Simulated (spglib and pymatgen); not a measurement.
The cell below is in an arbitrary setting: basis, origin, orientation and order of atoms are not standard.

```yaml
crystal:
  lattice:
    - [0.03976, 9.47224, 0.06285]
    - [-3.34581, 7.66014, 1.62970]
    - [-0.75905, 7.61256, 7.16398]
  atoms:
    - { symbol: Ge, position: [0.22406, 0.55332, 0.57529] }
    - { symbol: Ge, position: [0.72406, 0.12648, 0.07529] }
    - { symbol: Ge, position: [0.22406, 0.29010, 0.33851] }
    - { symbol: Ge, position: [0.72406, 0.86326, 0.83851] }
    - { symbol: La, position: [0.22406, 0.89347, 0.08988] }
    - { symbol: La, position: [0.72406, 0.75715, 0.58988] }
    - { symbol: La, position: [0.72406, 0.52311, 0.32392] }
    - { symbol: La, position: [0.22406, 0.65943, 0.82392] }
```

Task: Reduce this cell to its standard setting and name the space group.

Result: Orthorhombic, point group mmm, Pearson symbol oP8; the primitive cell holds 8 atoms. Sites, in one of the equivalent choices of origin:

Space group Pnma (No. 62); a = 8.516 Å, b = 4.147 Å, c = 6.109 Å, α = β = γ = 90.00°

```
atom  site  symmetry       x       y       z
----  ----  --------  ------  ------  ------
La      4c       .m.  0.1818  0.2500  0.1170
Ge      4c       .m.  0.0366  0.2500  0.6316
```

Structure: Materials Project mp-21345, relaxed with DFT. Worked out with spglib and pymatgen to 0.01 Å.
